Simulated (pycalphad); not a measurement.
Phase fractions of Al-3.38Ti (at.%)

CALPHAD calculation (pycalphad, COST 507 light-alloy database (1999)), 1 atm. The database dates from 1999; later assessments differ in places, in temperatures and in the compounds included. Phase fractions are per mole of atoms. Kinetics are ignored, which matters at the lower temperatures.

| T (°C) | LIQUID | AL3M_D022 | FCC_A1 |
|---|---|---|---|
| 1127 | 1.000 | - | - |
| 1077 | 0.972 | 0.028 | - |
| 1027 | 0.937 | 0.063 | - |
| 977 | 0.914 | 0.086 | - |
| 927 | 0.898 | 0.102 | - |
| 877 | 0.886 | 0.114 | - |
| 827 | 0.879 | 0.121 | - |
| 777 | 0.873 | 0.127 | - |
| 727 | 0.870 | 0.130 | - |
| 677 | 0.868 | 0.132 | - |
| 627 | - | 0.114 | 0.886 |
| 577 | - | 0.119 | 0.881 |
| 527 | - | 0.124 | 0.876 |
| 477 | - | 0.127 | 0.873 |
| 427 | - | 0.130 | 0.870 |
| 377 | - | 0.132 | 0.868 |
| 327 | - | 0.133 | 0.867 |
| 277 | - | 0.134 | 0.866 |
| 227 | - | 0.135 | 0.865 |

Database names, with the compositions (at.%) that they take in these runs: AL3M_D022: Al 75 Ti 25. FCC_A1 is fcc.
